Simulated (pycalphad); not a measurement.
An equivalent pycalphad script:

```python
from pycalphad import Database, equilibrium, calculate, variables as v
import numpy as np
db = Database('COST507.tdb')
comps = ['NB', 'TI', 'VA']
phases = ['BCC_A2', 'HCP_A3', 'LIQUID']
eq = equilibrium(db, comps, phases, {v.X('TI'): 0.777, v.T: np.arange(3000, 499, -100), v.P: 101325, v.N: 1}, output=['HM', 'SM'])
```

Computed with pycalphad from the COST 507 light-alloy database (1999), at 1 atm. The database dates from 1999; later assessments differ in places, in temperatures and in the compounds included. Amounts are mole fractions of atoms. Kinetics are ignored, which matters at the lower temperatures.

Results at three of the temperatures:

```
T = 2100.00 K, P = 101325 Pa, N = 1 mol of atoms
G = -142736 J/mol, H = 79963 J/mol, S = 106.05 J/(mol K)  (SER reference)
chemical potentials (J/mol): Nb -151773, Ti -140142
phase             fraction      x(Nb)      x(Ti)
LIQUID              1.0000     0.2230     0.7770
```

```
T = 1400.00 K, P = 101325 Pa, N = 1 mol of atoms
G = -78750 J/mol, H = 38343 J/mol, S = 83.64 J/(mol K)  (SER reference)
chemical potentials (J/mol): Nb -87916, Ti -76120
phase             fraction      x(Nb)      x(Ti)
BCC_A2              1.0000     0.2230     0.7770
```

```
T = 600.00 K, P = 101325 Pa, N = 1 mol of atoms
G = -22310 J/mol, H = 8365 J/mol, S = 51.12 J/(mol K)  (SER reference)
chemical potentials (J/mol): Nb -24863, Ti -21577
phase             fraction      x(Nb)      x(Ti)
HCP_A3              0.7737     0.0041     0.9959
BCC_A2              0.2263     0.9714     0.0286
```

Changes of the phase set, refined by bisection:

| T (°C) | phases above | phases below |
|---|---|---|
| 1806.5 | LIQUID | BCC_A2 + LIQUID |
| 1749.4 | BCC_A2 + LIQUID | BCC_A2 |
| 665.9 | BCC_A2 | BCC_A2 + HCP_A3 |

BCC_A2 is bcc; HCP_A3 is hcp.
